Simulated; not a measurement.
# What Ga2Ag (built on the sites of a database entry of Al2Cu) distorts into, part 2 of 2

Aim: this structure of Ga2Ag (built on the sites of a database entry of Al2Cu) is to be tested for unstable modes, and one is followed downhill.

DFT PBEsol, scalar-relativistic, plane waves, PAW.

So far, highest frequency on the path or at a solved wavevector (cm⁻¹): step 2 (phonons on a q mesh) 239. Also lowest frequency on the path (cm⁻¹): step 2 -47.6.

The structure was built from a prototype and need not be the compound's stable phase.

### 6. Relaxation from the frozen mode

Starting from the lowest point found, all atoms and the cell are let go, so that strain and other modes of the same symmetry can join in.

input.yaml reads:

```yaml
crystal:
  lattice:
    - [-3.7472114224, 0.0, 0.0]
    - [0.0, -3.7472114224, -4.0549705113]
    - [0.0, -3.7472114224, 4.0549705113]
  atoms:
    - { symbol: Ga, position: [0.5, 0.25, 0.75] }
    - { symbol: Ga, position: [0.5, 0.75, 0.25] }
    - { symbol: Ga, position: [0.0, 0.05494279, 0.44505721] }
    - { symbol: Ga, position: [0.0, 0.44505721, 0.05494279] }
    - { symbol: Ag, position: [1.0, 0.5600446504, 0.5600446504] }
    - { symbol: Ag, position: [1.0, 0.9399553496, 0.9399553496] }
kpoints:
  mp_grid: { grid: [10, 8, 8] }
hamiltonian:
  xc: pbesol
scf:
  occupations: { method: methfessel_paxton, width: 0.2 }
output:
  forces: true
  stress: true
  eigenvalues: true
relax:
  adjacent_minimum: "off"
  f_tol: 0.002
  max_steps: 120
  cell: { stress_tol: 0.03 }
```

The run is started by

```console
dft run input.yaml --threads 8 --pin off --max-ram 14336MiB --backend cpu --events-out ev --progress --plain --runs-dir out
```

Numbers of over 12 decimals in the logs are rounded to 6 here.

What it wrote:

```text
[...]
Crystal: 6 atoms, lattice volume = 113.876 Å³
Basis set: ecut = 420 eV, 2221 PW (Γ), exchange–correlation on 54×80×80 points (8 copies of the dense FFT grid, shifted against one another)
Bands: 54, of which v1, the nominal top of the filled ones, is band 45 counted from 1 (44 counted from 0)
Symmetry: 8 space group operations
[...]
k-points: 126 of 640
[...]
SCF iter   1: F=—  HF=-30016.743099 eV  |F-HF|=—  |Δ(HF+E_count)|=         —  Δρ=6.07e-3  dr2=4.20e-2  ethr=1.77e-3  ⟨swp⟩=5.3  Hψ=21581  notcnv=0
[...]
SCF iter   7: F=-30016.732271 eV  HF=-30016.732271 eV  |F-HF|=3.54e-9  |Δ(HF+E_count)|=   8.98e-8  S|Δr|=    0.00e0  Δρ=3.19e-6  dr2=8.98e-9  ethr=1.11e-10  ⟨swp⟩=2.3  Hψ=25377  notcnv=0
SCF 1 converged in 7 iterations: F = -30016.732271 eV  dr2 = 8.98e-9
[...]
relax step   1: F+E_penalty+E_count = -30016.73227113 eV  Δ(F+E_penalty+E_count) = +0.000e0 eV  max|allowed force component| = 1.544e-1 eV/Å  Δτ_max = 0.0000 Å  P = -1.883 GPa  Ω = 113.876 Å³  (7 SCF iters, dr2 threshold 1.00e-7 eV, accepted)
Crystal: 6 atoms, lattice volume = 109.316 Å³
Basis set: ecut = 420 eV, 2117 PW (Γ), exchange–correlation on 54×80×80 points (8 copies of the dense FFT grid, shifted against one another)
[...]
iter 1 solved again at ethr=6.75e-5 eV; its pass at ethr=3.10e-3 eV (dr2=6.08e-2 eV) is discarded
[...]
SCF iter   6: F=-30016.779119 eV  HF=-30016.779119 eV  |F-HF|=2.84e-7  |Δ(HF+E_count)|=   1.07e-6  S|Δr|=    0.00e0  Δρ=1.54e-5  dr2=3.45e-7  ethr=6.67e-10  ⟨swp⟩=8.6  Hψ=30965  notcnv=0
SCF 2 converged in 6 iterations: F = -30016.779119 eV  dr2 = 3.45e-7
relax step   2: F+E_penalty+E_count = -30016.77911893 eV  Δ(F+E_penalty+E_count) = -4.685e-2 eV  max|allowed force component| = 6.738e-2 eV/Å  Δτ_max = 0.0651 Å  P = +0.681 GPa  Ω = 109.316 Å³  energy of the carried Pulay correction = +1.127e-3 eV  (6 SCF iters, dr2 threshold 6.00e-7 eV, accepted)
Crystal: 6 atoms, lattice volume = 110.020 Å³
Basis set: ecut = 420 eV, 2129 PW (Γ), exchange–correlation on 54×80×80 points (8 copies of the dense FFT grid, shifted against one another)
[...]
SCF iter   5: F=-30016.784945 eV  HF=-30016.784945 eV  |F-HF|=5.36e-8  |Δ(HF+E_count)|=   4.26e-7  S|Δr|=    0.00e0  Δρ=8.47e-6  dr2=5.18e-8  ethr=6.67e-10  ⟨swp⟩=6.6  Hψ=33034  notcnv=0
SCF 3 converged in 5 iterations: F = -30016.784945 eV  dr2 = 5.18e-8
relax step   3: F+E_penalty+E_count = -30016.78494534 eV  Δ(F+E_penalty+E_count) = -5.826e-3 eV  max|allowed force component| = 9.219e-3 eV/Å  Δτ_max = 0.0127 Å  P = +0.283 GPa  Ω = 110.020 Å³  energy of the carried Pulay correction = +9.496e-4 eV  (5 SCF iters, dr2 threshold 6.00e-7 eV, accepted)
[...]
relax step   4: F+E_penalty+E_count = -30016.78671564 eV  Δ(F+E_penalty+E_count) = -1.770e-3 eV  max|allowed force component| = 2.101e-2 eV/Å  Δτ_max = 0.0149 Å  P = -0.069 GPa  Ω = 110.767 Å³  energy of the carried Pulay correction = +7.630e-4 eV  (5 SCF iters, dr2 threshold 6.00e-7 eV, accepted)
[...]
relax step   5: F+E_penalty+E_count = -30016.78762924 eV  Δ(F+E_penalty+E_count) = -9.136e-4 eV  max|allowed force component| = 6.553e-3 eV/Å  Δτ_max = 0.0068 Å  P = -0.019 GPa  Ω = 110.711 Å³  energy of the carried Pulay correction = +7.770e-4 eV  (5 SCF iters, dr2 threshold 1.31e-7 eV, accepted)
[...]
relax step   6: F+E_penalty+E_count = -30016.78830708 eV  Δ(F+E_penalty+E_count) = -6.778e-4 eV  max|allowed force component| = 1.435e-2 eV/Å  Δτ_max = 0.0115 Å  P = +0.040 GPa  Ω = 110.706 Å³  energy of the carried Pulay correction = +7.783e-4 eV  (6 SCF iters, dr2 threshold 6.15e-8 eV, accepted)
[...]
relax step   7: F+E_penalty+E_count = -30016.78848594 eV  Δ(F+E_penalty+E_count) = -1.789e-4 eV  max|allowed force component| = 1.583e-3 eV/Å  Δτ_max = 0.0042 Å  P = -0.032 GPa  Ω = 110.773 Å³  energy of the carried Pulay correction = +7.617e-4 eV  (5 SCF iters, dr2 threshold 2.18e-8 eV, accepted)
[...]
relax step   8: F+E_penalty+E_count = -30016.78851439 eV  Δ(F+E_penalty+E_count) = -2.846e-5 eV  max|allowed force component| = 1.728e-4 eV/Å  Δτ_max = 0.0006 Å  P = +0.009 GPa  Ω = 110.718 Å³  energy of the carried Pulay correction = +7.752e-4 eV  (5 SCF iters, dr2 threshold 5.94e-9 eV, accepted)
Basis set: ecut = 420 eV, 2165 PW (Γ), exchange–correlation on 54×72×72 points (8 copies of the dense FFT grid, shifted against one another)
[...]
SCF iter   7: F=-30016.787540 eV  HF=-30016.787540 eV  |F-HF|=1.09e-11  |Δ(HF+E_count)|=  5.09e-11  S|Δr|=    0.00e0  Δρ=5.52e-8  dr2=5.08e-12  ethr=1.00e-12  ⟨swp⟩=5.7  Hψ=31006  notcnv=0
SCF 9 converged in 7 iterations: F = -30016.787540 eV  dr2 = 5.08e-12
relax step   9: F+E_penalty+E_count = -30016.78754020 eV  Δ(F+E_penalty+E_count) = +9.742e-4 eV  max|allowed force component| = 2.270e-4 eV/Å  Δτ_max = 0.0000 Å  P = +0.010 GPa  Ω = 110.718 Å³  stress off target by 1.51e-2 GPa  SCF on the basis re-selected at this cell (its energy is not comparable with the rows above)  (7 SCF iters)
basis re-selected at this cell: Δ(F+E_penalty+E_count) = +9.742e-4 eV, ΔP = +0.002 GPa vs the last step (what re-selecting the basis moved, of the pressure what is left beyond the Pulay correction that the steps carried, after the strain that the cell walked since its last selection, with what the two solves' SCF thresholds leave and, on support functions, any second-order correction that the steps lacked; it is no measure of the basis error at this ecutwfc). The dense FFT grid was sized anew with the basis: this SCF ran on 27×36×36 points, the steps before it on 27×40×40, so part of this shift can come from that change (see relax.cell in the input reference). [rest of the remark cut]
SCF converged after 7 iterations
[...]
Free energy (F): -30016.787540 eV
[...]
Internal energy: -30016.790068 eV  (E = F + TS)
E sigma→0 (E₀):  -30016.788172 eV
Entropy (-TS):   0.002528 eV (0.421 meV/atom)
Fermi energy:    11.739752 eV
[...]
--- Forces (eV/Å), atoms counted from 1 ---
  atom   1  Ga     0.00000000     0.00000000    -0.00000000
  atom   2  Ga     0.00000000     0.00000000     0.00000000
  atom   3  Ga     0.00000000     0.00000000     0.00004721
  atom   4  Ga     0.00000000     0.00000000    -0.00004721
  atom   5  Ag     0.00000000    -0.00022704     0.00000000
  atom   6  Ag     0.00000000     0.00022704     0.00000000
  max |Σ_I F_I| component: 0.00e0 eV/Å
--- Stress (GPa, compression-positive) ---
        0.004571       0.000000       0.000000
        0.000000       0.015128       0.000000
        0.000000       0.000000       0.011764
  P = ⅓ Tr σ = 0.0105 GPa (0.105 kbar)
--- Band table (eV; the first three rows and the last of 126) ---
  k-point 0: bands = [... 41 lower, 8.8628, 8.9496, 11.0027, 11.6774, 12.6974, 13.0867, 14.2582, 15.6596, ... 5 higher]
  k-point 1: bands = [... 41 lower, 8.6104, 9.9697, 11.1362, 11.2741, 12.0554, 13.4991, 14.9686, 15.1926, ... 5 higher]
  k-point 2: bands = [... 41 lower, 8.6463, 10.5462, 11.0478, 11.5146, 11.5477, 13.9911, 14.4264, 15.5062, ... 5 higher]
  k-point 125: bands = [... 41 lower, 8.3518, 8.5864, 9.0059, 9.1350, 9.5768, 15.9713, 16.4302, 16.5781, ... 5 higher]
--- Relaxed structure (8 steps of the walk, 8 accepted, 1 SCFs on fresh bases) ---
  F+E_penalty+E_count = -30016.78754020 eV   max|allowed force component| = 2.270e-4 eV/Å   (the final SCF, on the basis selected at the relaxed cell)
  cell:  # Å, volume = 110.7182 Å³
    - [-3.871302, 0.0, 0.0]
    - [0.0, -3.670916, -3.895449]
    - [0.0, -3.670916, 3.895449]
  atoms:
    - { symbol: Ga, position: [0.5, 0.250000, 0.75] }
    - { symbol: Ga, position: [0.5, 0.75, 0.250000] }
    - { symbol: Ga, position: [0, 0.064513, 0.435487] }
    - { symbol: Ga, position: [0, 0.435487, 0.064513] }
    - { symbol: Ag, position: [1.0, 0.562274, 0.562274] }
    - { symbol: Ag, position: [1.0, 0.937726, 0.937726] }
```

It took 34 s on 8 threads of Intel Xeon Platinum 8488C (Sapphire Rapids), shared host; peak memory 1.1 GiB; 4.3 min of CPU time.

The steps of the relaxation:

| step | energy less that of the first step (eV) | largest force component (eV/Å) | pressure (GPa) | volume (Å³) |
| --- | --- | --- | --- | --- |
| 1 | 0.0000 | 0.1544 | -1.88 | 113.88 |
| 2 | -0.0468 | 0.0674 | 0.68 | 109.32 |
| 3 | -0.0527 | 0.0092 | 0.28 | 110.02 |
| 4 | -0.0544 | 0.0210 | -0.07 | 110.77 |
| 5 | -0.0554 | 0.0066 | -0.02 | 110.71 |
| 6 | -0.0560 | 0.0143 | 0.04 | 110.71 |
| 7 | -0.0562 | 0.0016 | -0.03 | 110.77 |
| 8 | -0.0562 | 0.0002 | 0.01 | 110.72 |
| 9* | -0.0553 | 0.0002 | 0.01 | 110.72 |

Relaxation steps marked * repeat the geometry before them on a plane-wave basis chosen anew for their cell, so energy and pressure can jump there.

Forces are held to the 8 operations that the run works with; a distortion that breaks them can't arise in this run.

| conventional cell, symmetrised | before | after | change |
| --- | --- | --- | --- |
| a (Å) | 7.494 | 7.342 | -2.0 % |
| b (Å) | 8.110 | 7.791 | -3.9 % |
| c (Å) | 3.747 | 3.871 | +3.3 % |
| volume (Å³/atom) | 18.98 | 18.45 | -2.8 % |

The atoms that moved most (Å, as changes of fractional coordinates times the final cell):

| atom | dx | dy | dz | length |
| --- | --- | --- | --- | --- |
| Ga3 | 0.000 | 0.000 | -0.075 | 0.075 |
| Ga4 | 0.000 | 0.000 | 0.075 | 0.075 |
| Ag6 | 0.000 | 0.016 | 0.000 | 0.016 |
| Ag5 | 0.000 | -0.016 | 0.000 | 0.016 |

The relaxed structure:

```xyz
6
Lattice="-3.8713 0.0000 0.0000 0.0000 -3.6709 -3.8954 0.0000 -3.6709 3.8954" Properties=species:S:1:pos:R:3 pbc="T T T"
Ga   -1.9357   -3.6709    1.9477
Ga   -1.9357   -3.6709   -1.9477
Ga    0.0000   -1.8355    1.4451
Ga    0.0000   -1.8355   -1.4451
Ag   -3.8713   -4.1281    0.0000
Ag   -3.8713   -6.8846    0.0000
```

This step gave:

```yaml
pressure: 0.01049 GPa
volume_per_atom: 18.45 Å³
```

The distorted start has space group Cmmm; the relaxation ends in Cmmm.

### 7. The new phase in its own primitive cell

The relaxed structure is symmetrised, reduced to its primitive cell and relaxed tightly, as its phonons need.

input.yaml reads:

```yaml
crystal:
  lattice:
    - [3.6709162151, -3.8954485589, 0.0]
    - [3.6709162151, 3.8954485589, 0.0]
    - [0.0, 0.0, 3.8713015249]
  atoms:
    - { symbol: Ga, position: [0.5, 0.0, 0.5] }
    - { symbol: Ga, position: [0.0, 0.5, 0.5] }
    - { symbol: Ga, position: [0.1854865749, 0.8145134251, 0.0] }
    - { symbol: Ga, position: [0.8145134251, 0.1854865749, 0.0] }
    - { symbol: Ag, position: [0.3122739649, 0.3122739649, 0.0] }
    - { symbol: Ag, position: [0.6877260351, 0.6877260351, 0.0] }
kpoints:
  mp_grid: { grid: [8, 8, 10] }
hamiltonian:
  xc: pbesol
scf:
  occupations: { method: methfessel_paxton, width: 0.2 }
output:
  forces: true
  stress: true
  eigenvalues: true
relax:
  adjacent_minimum: "off"
  f_tol: 0.001
  max_steps: 60
  cell: { stress_tol: 0.01 }
```

What it wrote:

```text
[...]
Crystal: 6 atoms, lattice volume = 110.718 Å³
Basis set: ecut = 420 eV, 2165 PW (Γ), exchange–correlation on 72×72×54 points (8 copies of the dense FFT grid, shifted against one another)
Bands: 54, of which v1, the nominal top of the filled ones, is band 45 counted from 1 (44 counted from 0)
Symmetry: 8 space group operations
[...]
k-points: 126 of 640
[...]
cell:  # Å, volume = 110.7361 Å³
    - [3.671256, -3.895762, 0.0]
    - [3.671256, 3.895762, 0.0]
    - [0.0, 0.0, 3.871258]
  atoms:
    - { symbol: Ga, position: [0.5, 0.0, 0.5] }
    - { symbol: Ga, position: [0.0, 0.5, 0.5] }
    - { symbol: Ga, position: [0.185487, 0.814513, 0.0] }
    - { symbol: Ga, position: [0.814513, 0.185487, 0.0] }
    - { symbol: Ag, position: [0.312273, 0.312273, 0.0] }
    - { symbol: Ag, position: [0.687727, 0.687727, 0.0] }
[key lines of the parts left out:]
SCF converged after 5 iterations
Free energy (F): -30016.787541 eV
Fermi energy:    11.737086 eV
P = ⅓ Tr σ = -0.0016 GPa (-0.016 kbar)
```

Elapsed: 11 s, on 8 threads; peak memory 1 GiB.

Little changed from the start: no atom moved by 0.005 Å and no cell edge by 0.1 %.

This step gave:

```yaml
pressure: -0.001576 GPa
volume_per_atom: 18.46 Å³
```

The largest force component left is 0.38 meV/Å and the pressure is -0.002 GPa, within the tolerances set. The cell now holds 18.46 Å³/atom.

### 8. Modes of the new phase, k-mesh 8×8×10

A relaxed structure may still be a saddle point, so its zone-centre modes are computed. No field response is asked, since the mesh shows no gap.

input.yaml reads:

```yaml
crystal:
  lattice:
    - [3.671255563, -3.8957616798, 0.0]
    - [3.671255563, 3.8957616798, 0.0]
    - [0.0, 0.0, 3.8712581315]
  atoms:
    - { symbol: Ga, position: [0.5, 0.0, 0.5] }
    - { symbol: Ga, position: [0.0, 0.5, 0.5] }
    - { symbol: Ga, position: [0.1854867718, 0.8145132282, 0.0] }
    - { symbol: Ga, position: [0.8145132282, 0.1854867718, 0.0] }
    - { symbol: Ag, position: [0.312273446, 0.312273446, 0.0] }
    - { symbol: Ag, position: [0.687726554, 0.687726554, 0.0] }
kpoints:
  mp_grid: { grid: [8, 8, 10] }
hamiltonian:
  xc: pbesol
scf:
  occupations: { method: methfessel_paxton, width: 0.2 }
output:
  eigenvalues: true
phonons:
  method: dfpt
```

What it wrote:

```text
zone centre: on kpoints.mp_grid the ground state, and the responses unless they are solved on pairs of k-points, stand on 204 of the mesh's 640 k-points, reduced under 2 symmetry operations, with k and −k counted as one. Each operation leaves every solved displacement unchanged or reverses it
[...]
Crystal: 6 atoms, lattice volume = 110.736 Å³
Basis set: ecut = 420 eV, 2165 PW (Γ), exchange–correlation on 72×72×54 points (8 copies of the dense FFT grid, shifted against one another)
Bands: 54, of which v1, the nominal top of the filled ones, is band 45 counted from 1 (44 counted from 0)
Symmetry: 8 space group operations
k-points: 204 of 640 (irreducible under 2 space group operations, time reversal used)
[...]
SCF iter   1: F=—  HF=-30016.799744 eV  |F-HF|=—  |Δ(HF+E_count)|=         —  Δρ=6.52e-3  dr2=4.84e-2  ethr=1.77e-3  ⟨swp⟩=5.3  Hψ=35048  notcnv=0  defer=2
[...]
SCF iter  10: F=-30016.787541 eV  HF=-30016.787541 eV  |F-HF|=0.00e0  |Δ(HF+E_count)|=  3.64e-12  S|Δr|=    0.00e0  Δρ=7.72e-8  dr2=4.18e-12  ethr=1.00e-12  ⟨swp⟩=9.3  Hψ=54491  notcnv=0
SCF 1 converged in 10 iterations: F = -30016.787541 eV  dr2 = 4.18e-12
[...]
DFPT response loops at Γ: preconditioner auto → Kerker (q_TF=auto, 2.636 Å⁻¹) (partly filled bands, converged f_vac=0.015); β = 1.00, the filter's whole step (`scf.mixing.beta` (0.50) is not read by the response loops under this deck's `scf.mixing.preconditioner`; to damp them name `kerker` or `kerker_dos`, under which they read `scf.mixing.beta`, and type it under 1.00, their step now; both keys bind the ground state too); Broyden in place of MSR1
SCF converged after 10 iterations
[...]
Free energy (F): -30016.787541 eV
[...]
Internal energy: -30016.790072 eV  (E = F + TS)
E sigma→0 (E₀):  -30016.788174 eV
Entropy (-TS):   0.002531 eV (0.422 meV/atom)
Fermi energy:    11.737086 eV
[...]
--- Band table (eV; the first three rows and the last of 204) ---
  k-point 0: bands = [... 41 lower, 8.8602, 8.9475, 11.0014, 11.6745, 12.6945, 13.0831, 14.2543, 15.6573, ... 5 higher]
  k-point 1: bands = [... 41 lower, 8.9567, 8.9622, 10.1170, 11.8372, 13.1609, 13.5616, 14.3464, 14.4896, ... 5 higher]
  k-point 2: bands = [... 41 lower, 8.5341, 9.2445, 9.5226, 12.2919, 12.9478, 12.9875, 13.3660, 14.3474, ... 5 higher]
  k-point 203: bands = [... 41 lower, 8.3496, 8.5839, 9.0040, 9.1329, 9.5749, 15.9676, 16.4264, 16.5738, ... 5 higher]
--- Phonons (Γ-DFPT): 9 representative perturbations + reference, on 204 of 640 k-points (Σ response iterations 34) ---
  k mesh reduced under 2 symmetry operations, with k and −k counted as one. Each operation leaves every solved displacement unchanged or reverses it
  ASR residual: 1.400e-4 → 0.000e0 eV/Å²; symmetrization residual: 1.423e-5 eV/Å²
  ASR residual per site (eV/Å²): 1.40e-4 1.40e-4 5.66e-5 5.66e-5 6.91e-5 6.91e-5
  Γ frequencies (cm⁻¹): 0.00 0.00 0.00 59.31 61.16 62.18 70.22 72.50 90.05 95.36 96.16 97.48 141.54 152.95 168.31 170.70 181.06 187.17
  non-analytic LO–TO correction: not included (Born effective charges unavailable; polar crystals: no LO–TO splitting at Γ)
```

Run time: 1.9 min. Hardware: 8 threads; peak memory 3.8 GiB.

Numbers from this step:

* sum-rule residual before enforcement: 1.40e-4 eV/Å²
* point group: mmm
* highest optical mode at the zone centre (no LO-TO term): 187.2 cm⁻¹
* lowest optical zone-centre mode: 59.31 cm⁻¹

Patterns of degenerate modes are one choice out of their space. The modes at Γ (shares of kinetic energy by element, %):

| mode | frequency (cm⁻¹) | symmetry | Ga % | Ag % |
| --- | --- | --- | --- | --- |
| 1 | 0.0 | acoustic | 56 | 44 |
| 2 | 0.0 | acoustic | 56 | 44 |
| 3 | 0.0 | acoustic | 56 | 44 |
| 4 | 59.3 | B2u | 99 | 1 |
| 5 | 61.2 | B2g | 0 | 100 |
| 6 | 62.2 | B1u | 50 | 50 |
| 7 | 70.2 | B1g | 32 | 68 |
| 8 | 72.5 | B3u | 63 | 37 |
| 9 | 90.0 | B3g | 100 | 0 |
| 10 | 95.4 | B3u | 94 | 6 |
| 11 | 96.2 | B2u | 98 | 2 |
| 12 | 97.5 | Ag | 61 | 39 |
| 13 | 141.5 | Au | 100 | 0 |
| 14 | 152.9 | B2u | 47 | 53 |
| 15 | 168.3 | B1g | 68 | 32 |
| 16 | 170.7 | Ag | 39 | 61 |
| 17 | 181.1 | B1u | 93 | 7 |
| 18 | 187.2 | B3u | 87 | 13 |

Displacements in mode 4 (59.3 cm⁻¹), the largest set to 1:
```
Ga1  1.00  0.44  0.00
Ga2 -1.00  0.44  0.00
Ga3  0.00 -0.60  0.00
Ga4  0.00 -0.60  0.00
Ag5  0.00  0.10  0.00
Ag6  0.00  0.10  0.00
```

Displacements in mode 6 (62.2 cm⁻¹), the largest set to 1:
```
Ga1  0.00  0.00 -0.29
Ga2  0.00  0.00 -0.29
Ga3  0.00  0.00 -1.00
Ga4  0.00  0.00 -1.00
Ag5  0.00  0.00  0.83
Ag6  0.00  0.00  0.83
```

Before it was imposed, the acoustic sum rule was missed by 1.4e-4 eV/Å². Small misses are needed for a sound result but don't prove that mesh and cutoff are converged. The lowest optical mode is real, 59.3 cm⁻¹.

### 9. Outcome

```json
{"unstable mode of the parent": "q = (0, -0.5, -0.5), 48i cm⁻¹", "depth at the lowest point sampled": "30.2 meV/atom", "largest atomic shift at that point": "0.45 Å", "space group reached (within 0.01 Å)": "Cmmm", "energy gained over the parent (first relaxation, on the mesh of the frozen mode)": "39.5 meV/atom", "volume per atom, phase reached": "18.5 Å³", "lowest optical zone-centre mode, phase reached": "59.3 cm⁻¹", "highest optical mode at the zone centre (no LO-TO term), phase reached": "187 cm⁻¹"}
```

In words: Along this mode the structure falls into Cmmm, 39.5 meV/atom below the parent. At the parent's cell the well is 30.19 meV/atom deep on the steps tried, with its lowest point at a shift of 0.45 Å. Relaxing atoms and cell changes the gain by +9.34 meV/atom against the lowest step (energies at zero smearing). The new phase has no imaginary mode at the zone centre of its cell; other wavevectors were not checked. Of the 4 patterns followed to their end from this parent, this one ends 18.4 meV/atom above the lowest, Imma. Each path keeps the symmetry of its pattern, so a lower phase may lie along a pattern not tried. The q mesh stands for a supercell only 7.5 Å across, so branches between the solved wavevectors are rough. With no gap, or one that is small against the smearing, the frequencies hang on the k mesh and the smearing, most of all near Kohn anomalies. The phonon runs are without spin polarisation, although the cell has an odd electron count. The starting cell was built on a prototype and not taken from a measurement, so the phase need not exist.

[Logs are printed without paths, hosts, clocks, repeated set-up lines and the standing remarks that a program may print on its own settings, such as how far it seeks lower states.]

[Hosts, paths, dates, database ids (printed as entryN), source tags and the programs' standing remarks are cut or masked in the printed files.]
